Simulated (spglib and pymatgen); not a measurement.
TlCuO₂ in P2₁/m

Space group P2₁/m (No. 11); a = 5.6751 Å, b = 5.4856 Å, c = 5.8599 Å, α = 90.00°, β = 118.33°, γ = 90.00°

```tsv
atom	site	symmetry	x	y	z
Tl	2e	m	0.3047	0.2500	0.1407
Cu	2e	m	0.0119	0.7500	0.5053
O	4f	1	0.0000	0.0000	0.2869
```

**Question.** How many optical modes are there at Γ, of which symmetry, and which show in IR and Raman spectra?

**Answer.** Point group 2/m, 8 atoms in the primitive cell, 24 modes. Γ = 7Ag + 5Bg + 5Au + 7Bu. Acoustic: Au + 2Bu. IR active: 4Au + 5Bu. Raman active: 7Ag + 5Bg. Silent: none. (Labels as in phonopy's character tables, standard setting.)

Structure: Materials Project mp-997042, relaxed with DFT. Analysis: spglib and pymatgen, 0.01 Å.
